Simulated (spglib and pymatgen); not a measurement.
# Cs in Pnma

Space group Pnma (No. 62); a = 10.367 Å, b = 8.238 Å, c = 5.444 Å, α = 90.00°, β = 90.00°, γ = 90.00°

| atom | site | symmetry | x | y | z |
|---|---|---|---|---|---|
| Cs | 4c | .m. | 0.3681 | 0.2500 | 0.3392 |

The cell is strained by -2 % along [111]; perpendicular directions and fractional coordinates are kept.

Q: What space group results, and how do the sites split?

A: Triclinic, point group -1 (order 2, from 8), Pearson symbol aP4. Geometry alone; nothing is said of energy. Sites in one of the equivalent settings:

Space group P-1 (No. 2); a = 5.428 Å, b = 8.184 Å, c = 10.259 Å, α = 90.96°, β = 90.63°, γ = 90.50°

| atom | site | symmetry | x | y | z |
|---|---|---|---|---|---|
| Cs | 2i | 1 | 0.1608 | 0.2500 | 0.8681 |
| Cs | 2i | 1 | 0.3392 | 0.2500 | 0.3681 |

The structure is the DFT-relaxed one (GGA, GGA+U or r2SCAN) of Materials Project entry mp-1007976. Worked out with spglib and pymatgen to 0.01 Å.
